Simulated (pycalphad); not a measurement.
CALPHAD calculation (pycalphad, COST 507 light-alloy database (1999)), 1 atm. The database dates from 1999; later assessments differ in places, in temperatures and in the compounds included. Kinetics are ignored, which matters at the lower temperatures.

Molar enthalpy of Al-97.52Fe (wt.%) in equilibrium (SER reference):

| T (K) | H (kJ/mol) | phases |
|---|---|---|
| 2500 | 98.76 | LIQUID |
| 2350 | 91.97 | LIQUID |
| 2200 | 85.17 | LIQUID |
| 2050 | 78.38 | LIQUID |
| 1900 | 71.59 | LIQUID |
| 1825 | 68.19 | LIQUID |
| 1750 | 50.21 | BCC_A2 |
| 1675 | 47.22 | BCC_A2 |
| 1600 | 44.27 | BCC_A2 |
| 1450 | 38.47 | BCC_A2 |
| 1300 | 32.75 | BCC_A2 |
| 1150 | 26.97 | BCC_A2 |
| 1000 | 20.68 | BCC_A2 |
| 850 | 13.10 | BCC_A2 |
| 700 | 7.06 | BCC_A2 |
| 550 | 2.03 | BCC_A2 |

Cooling from 1825 K to 1750 K, across the freezing range, releases 18.0 kJ/mol, or 331 J/g. The slope is 45 J/(mol K) in the liquid and 40 J/(mol K) just below the solidus, where it includes any heat of precipitation. Liquidus 1815 K, solidus 1815 K. Changes were sought between steps of 75 K, so a narrower field can be missed.

BCC_A2 is bcc.
